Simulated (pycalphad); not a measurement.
An equivalent pycalphad script:

```python
from pycalphad import Database, equilibrium, calculate, variables as v
import numpy as np
db = Database('COST507.tdb')
comps = ['AL', 'ZR', 'VA']
phases = ['AL2ZR', 'AL2ZR3', 'AL3ZR', 'AL3ZR2', 'AL3ZR5', 'AL4ZR5', 'ALZR', 'ALZR2', 'ALZR3', 'BCC_A2', 'FCC_A1', 'HCP_A3', 'LIQUID', 'OMEGA']
eq = equilibrium(db, comps, phases, {v.X('ZR'): 0.0308, v.T: np.arange(1850, 499, -75), v.P: 101325, v.N: 1}, output=['HM', 'SM'])
```

Source of the numbers: pycalphad with the COST 507 light-alloy database (1999); pressure 1 atm. The data set is of 1999 and partly superseded. Phase fractions are per mole of atoms. Diffusion is slow at the low end, where real alloys seldom reach equilibrium.

Results at three of the temperatures:

```
T = 1625.00 K, P = 101325 Pa, N = 1 mol of atoms
G = -97652 J/mol, H = 47516 J/mol, S = 89.33 J/(mol K)  (SER reference)
chemical potentials (J/mol): Al -94319, Zr -202550
phase             fraction      x(Al)      x(Zr)
LIQUID              1.0000     0.9692     0.0308
```

```
T = 725.00 K, P = 101325 Pa, N = 1 mol of atoms
G = -30772 J/mol, H = 6571 J/mol, S = 51.51 J/(mol K)  (SER reference)
chemical potentials (J/mol): Al -26160, Zr -175888
phase             fraction      x(Al)      x(Zr)
FCC_A1              0.8772     0.9999   0.000105
AL3ZR               0.1228     0.7500     0.2500
```

```
T = 500.00 K, P = 101325 Pa, N = 1 mol of atoms
G = -20308 J/mol, H = 199 J/mol, S = 41.01 J/(mol K)  (SER reference)
chemical potentials (J/mol): Al -15579, Zr -169146
phase             fraction      x(Al)      x(Zr)
FCC_A1              0.8768     1.0000   1.72e-06
AL3ZR               0.1232     0.7500     0.2500
```

Changes of the phase set, refined by bisection:

```
T (K)     phases above    phases below
------  --------------  --------------
1527.0          liquid  AL3ZR + liquid
933.9   AL3ZR + liquid     AL3ZR + fcc
```

Database names, with the compositions (at.%) that they take in these runs: AL3ZR: Al 75 Zr 25. FCC_A1 is fcc.
